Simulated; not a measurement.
Input:

Input for the program:
```yaml
crystal:
  periodic: [false, false, false]
  atoms:
    - {symbol: Ta, position_ang: [0.00620825, 0.00626238, 0.00270365]}
    - {symbol: H, position_ang: [1.34065295, -0.25975142, 1.23638587]}
    - {symbol: H, position_ang: [-1.31060826, 1.05403190, 0.73790260]}
    - {symbol: H, position_ang: [-0.70679696, -1.61248824, -0.49060781]}
    - {symbol: H, position_ang: [0.70178968, 0.84288048, -1.47715114]}
basis:
  gaussian:
    orbitals: def2-TZVP
hamiltonian:
  xc: b3lyp
  dispersion: d3bj
total_charge: 1
relax: {f_tol: 0.002, max_steps: 150}
```

Question: What final total energy does it print?

Answer: -59.03940 Eh (B3LYP-D3(BJ)/def2-TZVP). The basis has 64 functions.

The spin state was set by rule; other spins were not relaxed.
